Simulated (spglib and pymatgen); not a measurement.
Li$_{2}$CeO$_{3}$: a form to analyse

```cif
data_Ce2Li4O6
_chemical_formula_sum 'Li4 Ce2 O6'
_space_group_name_H-M_alt 'Cmmm'
_space_group_IT_number 65
_space_group_name_Hall '-C 2 2'
_cell_length_a 4.48347
_cell_length_b 9.48558
_cell_length_c 3.53033
_cell_angle_alpha 90.000
_cell_angle_beta 90.000
_cell_angle_gamma 90.000
loop_
_space_group_symop_operation_xyz
  'x, y, z'
  '-x, -y, -z'
  '-x, -y, z'
  'x, y, -z'
  'x, -y, -z'
  '-x, y, z'
  '-x, y, -z'
  'x, -y, z'
  'x+1/2, y+1/2, z'
  '-x+1/2, -y+1/2, -z'
  '-x+1/2, -y+1/2, z'
  'x+1/2, y+1/2, -z'
  'x+1/2, -y+1/2, -z'
  '-x+1/2, y+1/2, z'
  '-x+1/2, y+1/2, -z'
  'x+1/2, -y+1/2, z'
loop_
_atom_site_label
_atom_site_type_symbol
_atom_site_symmetry_multiplicity
_atom_site_Wyckoff_symbol
_atom_site_fract_x
_atom_site_fract_y
_atom_site_fract_z
_atom_site_occupancy
Li1 Li 4 j 0.50000 0.15497 0.50000 1
Ce1 Ce 2 a 0.00000 0.00000 0.00000 1
O1 O 4 j 0.50000 0.35461 0.50000 1
O2 O 2 b 0.00000 0.50000 0.00000 1
```

### Question
Which lines does a powder of this crystal give with Co Kα radiation (λ = 1.79026 Å)?

### Answer
Simulated powder pattern, Co Kα, λ = 1.79026 Å (kinematic, ideal powder, no thermal factors, no anomalous dispersion; the 30 strongest lines at most, above 1 %, up to 2θ = 90°):

```json
[
 {"2θ (°)": "21.76", "I/Imax (%)": "81", "hkl": "(020)"},
 {"2θ (°)": "25.52", "I/Imax (%)": "100", "hkl": "(110)"},
 {"2θ (°)": "29.38", "I/Imax (%)": "23", "hkl": "(001)"},
 {"2θ (°)": "36.85", "I/Imax (%)": "60", "hkl": "(021)"},
 {"2θ (°)": "39.30", "I/Imax (%)": "40", "hkl": "(111)"},
 {"2θ (°)": "40.54", "I/Imax (%)": "16", "hkl": "(130)"},
 {"2θ (°)": "44.35", "I/Imax (%)": "8.9", "hkl": "(040)"},
 {"2θ (°)": "47.07", "I/Imax (%)": "21", "hkl": "(200)"},
 {"2θ (°)": "50.85", "I/Imax (%)": "34", "hkl": "(131)"},
 {"2θ (°)": "52.42", "I/Imax (%)": "16", "hkl": "(220)"},
 {"2θ (°)": "54.09", "I/Imax (%)": "25", "hkl": "(041)"},
 {"2θ (°)": "56.46", "I/Imax (%)": "8.0", "hkl": "(201)"},
 {"2θ (°)": "60.94", "I/Imax (%)": "9.3", "hkl": "(002)"},
 {"2θ (°)": "61.23", "I/Imax (%)": "27", "hkl": "(221)"},
 {"2θ (°)": "61.64", "I/Imax (%)": "6.8", "hkl": "(150)"},
 {"2θ (°)": "65.52", "I/Imax (%)": "8.1", "hkl": "(022)"},
 {"2θ (°)": "66.66", "I/Imax (%)": "5.6", "hkl": "(240)"},
 {"2θ (°)": "67.16", "I/Imax (%)": "14", "hkl": "(112)"},
 {"2θ (°)": "68.97", "I/Imax (%)": "5.7", "hkl": "(060)"},
 {"2θ (°)": "69.73", "I/Imax (%)": "12", "hkl": "(151)"},
 {"2θ (°)": "74.48", "I/Imax (%)": "19", "hkl": "(241)"},
 {"2θ (°)": "74.65", "I/Imax (%)": "5.2", "hkl": "(310)"},
 {"2θ (°)": "75.78", "I/Imax (%)": "6.7", "hkl": "(132)"},
 {"2θ (°)": "76.69", "I/Imax (%)": "4.1", "hkl": "(061)"},
 {"2θ (°)": "78.42", "I/Imax (%)": "3.7", "hkl": "(042)"},
 {"2θ (°)": "80.40", "I/Imax (%)": "8.2", "hkl": "(202)"},
 {"2θ (°)": "82.18", "I/Imax (%)": "6.1", "hkl": "(311)"},
 {"2θ (°)": "84.52", "I/Imax (%)": "8.4", "hkl": "(222)"},
 {"2θ (°)": "87.27", "I/Imax (%)": "4.0", "hkl": "(170)"},
 {"2θ (°)": "87.71", "I/Imax (%)": "6.1", "hkl": "(260)"}
]
```

Structure: Materials Project mp-754534, relaxed with DFT. (spglib and pymatgen; tolerance 0.01 Å.)
